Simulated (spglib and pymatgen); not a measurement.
Space group P2₁3 (No. 198); a = b = c = 9.7637 Å, α = β = γ = 90.00°

| atom | site | symmetry | x | y | z |
|---|---|---|---|---|---|
| K | 4a | .3. | 0.3169 | 0.3169 | 0.3169 |
| K | 4a | .3. | 0.8131 | 0.8131 | 0.8131 |
| K | 4a | .3. | 0.5791 | 0.5791 | 0.5791 |
| As | 4a | .3. | 0.0227 | 0.0227 | 0.0227 |
| Se | 12b | 1 | 0.0049 | 0.7884 | 0.0989 |

List the strongest reflections for Mo Kα radiation (λ = 0.71073 Å).

Simulated powder pattern, Mo Kα, λ = 0.71073 Å (kinematic, ideal powder, no thermal factors, no anomalous dispersion; the 30 strongest lines at most, above 1 %, up to 2θ = 45°):

```
2θ (°)  d (Å)  I/Imax (%)          hkl
------  -----  ----------  -----------
7.23    5.637          37        (111)
8.35    4.882          13        (200)
9.34    4.366         7.4  (210)+(201)
10.23   3.986          29        (211)
13.22   3.088         100  (310)+(301)
15.08   2.708         8.8  (320)+(302)
15.65   2.609          52  (312)+(321)
17.26   2.368          13  (401)+(322)
17.77   2.301         7.9  (411)+(330)
18.74   2.183          23  (402)+(420)
19.20   2.131          11  (412)+(421)
19.66   2.082         9.1        (332)
20.54   1.993          14        (422)
21.39   1.915          24  (413)+(431)
21.80   1.879          19  (511)+(333)
24.14   1.700         7.2  (522)+(441)
24.87   1.650          15  (513)+(531)
25.93   1.584          18  (523)+(611)
26.95   1.525          15  (540)+(443)
27.29   1.507          12  (541)+(514)
28.26   1.455         9.6  (542)+(524)
30.73   1.341         6.5  (641)+(702)
31.03   1.329         9.3  (712)+(552)
31.61   1.305         6.8  (642)+(624)
33.03   1.250         9.1  (643)+(634)
33.31   1.240         6.3  (651)+(723)
36.75   1.127         6.3  (751)+(715)
37.25   1.113         6.7  (823)+(832)
39.45   1.053         6.8  (912)+(921)
42.91   0.972         6.6  (746)+(764)
```

Coordinates from mp-18594 of the Materials Project (computed, not measured). Analysis: spglib and pymatgen, 0.01 Å.
